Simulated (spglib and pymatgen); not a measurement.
# TbAl7Au3: one structure

```
CELL_PARAMETERS angstrom
      4.05437     2.34079     7.05209
     -4.05437     2.34079     7.05209
      0.00000    -4.68159     7.05209
ATOMIC_POSITIONS crystal
  Tb 0.00000 0.00000 0.00000
  Tb 0.50000 0.50000 0.50000
  Al 0.85275 0.06969 0.66739
  Al 0.14725 0.93031 0.33261
  Al 0.66739 0.85275 0.06969
  Al 0.33261 0.14725 0.93031
  Al 0.06969 0.66739 0.85275
  Al 0.93031 0.33261 0.14725
  Al 0.83261 0.43031 0.64725
  Al 0.16739 0.56969 0.35275
  Al 0.43031 0.64725 0.83261
  Al 0.56969 0.35275 0.16739
  Al 0.64725 0.83261 0.43031
  Al 0.35275 0.16739 0.56969
  Al 0.25000 0.25000 0.25000
  Al 0.75000 0.75000 0.75000
  Au 0.42662 0.75000 0.07338
  Au 0.57338 0.25000 0.92661
  Au 0.07338 0.42662 0.75000
  Au 0.92661 0.57339 0.25000
  Au 0.75000 0.07338 0.42662
  Au 0.25000 0.92661 0.57339
```

Convert this structure to an XYZ file.


```xyz
22
Lattice="4.0544 2.3408 7.0521 -4.0544 2.3408 7.0521 0.0000 -4.6816 7.0521" Properties=species:S:1:pos:R:3 pbc="T T T"
Tb     4.0544     2.3408     7.0521
Tb     0.0000     0.0000    10.5781
Al     3.1748    -0.9652    11.2116
Al    -3.1748     0.9652     9.9446
Al    -0.7515     3.2321    11.2116
Al     0.7515    -3.2321     9.9446
Al    -2.4233    -2.2669    11.2116
Al     2.4233     2.2669     9.9446
Al     1.6311    -0.0739    13.4707
Al    -1.6311     0.0739     7.6856
Al    -0.8796    -1.3756    13.4707
Al     0.8796     1.3756     7.6856
Al    -0.7515     1.4495    13.4707
Al     0.7515    -1.4495     7.6856
Al     0.0000     0.0000     5.2891
Al     0.0000     0.0000    15.8672
Au    -1.3111     2.4107     8.8151
Au     1.3111    -2.4107    12.3412
Au    -1.4321    -2.3408     8.8151
Au     1.4321     2.3408    12.3412
Au     2.7433    -0.0699     8.8151
Au    -2.7433     0.0699    12.3412
```

Coordinates from mp-11033 of the Materials Project (computed, not measured). (spglib and pymatgen; tolerance 0.01 Å.)
